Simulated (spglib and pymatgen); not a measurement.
**Sm(SiPt)$_{2}$ in I4/mmm**

Space group I4/mmm (No. 139); a = b = 4.2306 Å, c = 9.9274 Å, α = β = γ = 90.00°

```
atom  site  symmetry       x       y       z
----  ----  --------  ------  ------  ------
Sm      2a     4/mmm  0.0000  0.0000  0.0000
Si      4e       4mm  0.0000  0.0000  0.3806
Pt      4d      -4m2  0.0000  0.5000  0.2500
```

How many optical modes are there at Γ, of which symmetry, and which show in IR and Raman spectra?

Point group 4/mmm, 5 atoms in the primitive cell, 15 modes. Γ = A1g + B1g + 2Eg + 3A2u + 3Eu. Acoustic: A2u + Eu. IR active: 2A2u + 2Eu. Raman active: A1g + B1g + 2Eg. Silent: none. (Labels as in phonopy's character tables, standard setting.)

Structure: Materials Project mp-4896, relaxed with DFT. Analysis: spglib and pymatgen, 0.01 Å.
